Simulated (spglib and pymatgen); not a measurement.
# Ca5(GaN2)2 in Cmce

Space group Cmce (No. 64); a = 4.855 Å, b = 11.138 Å, c = 14.305 Å, α = 90.00°, β = 90.00°, γ = 90.00°

```json
[
 {"atom": "Ca", "site": "8f", "symmetry": "m..", "x": "0.0000", "y": "0.3849", "z": "0.3271"},
 {"atom": "Ca", "site": "4b", "symmetry": "2/m..", "x": "0.5000", "y": "0.5000", "z": "0.5000"},
 {"atom": "Ca", "site": "8f", "symmetry": "m..", "x": "0.0000", "y": "0.2278", "z": "0.0801"},
 {"atom": "Ga", "site": "8f", "symmetry": "m..", "x": "0.0000", "y": "0.0928", "z": "0.3083"},
 {"atom": "N", "site": "8f", "symmetry": "m..", "x": "0.0000", "y": "0.4207", "z": "0.1575"},
 {"atom": "N", "site": "8f", "symmetry": "m..", "x": "0.0000", "y": "0.1946", "z": "0.4187"}
]
```

**Question.** Decompose the zone-centre vibrations into irreducible representations and say which are IR or Raman active.

**Answer.** Point group mmm, 22 atoms in the primitive cell, 66 modes. Γ = 10Ag + 5B1g + 5B2g + 10B3g + 6Au + 12B1u + 12B2u + 6B3u. Acoustic: B1u + B2u + B3u. IR active: 11B1u + 11B2u + 5B3u. Raman active: 10Ag + 5B1g + 5B2g + 10B3g. Silent: 6Au. (Labels as in phonopy's character tables, standard setting.)

The structure is the DFT-relaxed one (GGA, GGA+U or r2SCAN) of Materials Project entry mp-28489. By spglib and pymatgen, symprec 0.01 Å.
